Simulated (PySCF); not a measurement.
Gas-phase reaction: 2 SnCl₃ + Cl₂ + 2 SnH₄ = 4 SnH₂Cl₂

Method: PySCF energies plus ideal-gas RRHO corrections (1 bar). † marks an energy on the PBE0/def2-TZVP geometry and frequencies; other levels use their own. CCSD(T) freezes the core. Open shells (unrestricted): SnCl₃ (multiplicity 2); the rest are closed-shell singlets. B3LYP is the form with VWN-RPA correlation. Sn: scalar-relativistic def2 core potential, no spin-orbit coupling. SnCl₃, SnH₂Cl₂: computed as isolated molecules; such fragments, hydroxides, amides, oligomers or adducts are transient or little studied in the gas. CCSD(T) isn't extrapolated to the basis-set limit.

```
level               ΔH°(298 K), kJ
------------------  --------------
B3LYP/def2-TZVP†                 ?
BLYP/def2-TZVP†                  ?
CCSD(T)/def2-SVP†                ?
HF/def2-TZVP†                 -487
PBE/def2-SVP                     ?
PBE/def2-TZVP†                -425
PBE0/def2-SVP†                -477
LDA/def2-TZVP†                -457
ωB97X-V/def2-TZVP†            -509
```

**Question.** Complete the blanks.

**Answer.** 
- B3LYP/def2-TZVP†, ΔH°(298 K), kJ: -437
- BLYP/def2-TZVP†, ΔH°(298 K), kJ: -395
- CCSD(T)/def2-SVP†, ΔH°(298 K), kJ: -496
- PBE/def2-SVP, ΔH°(298 K), kJ: -429
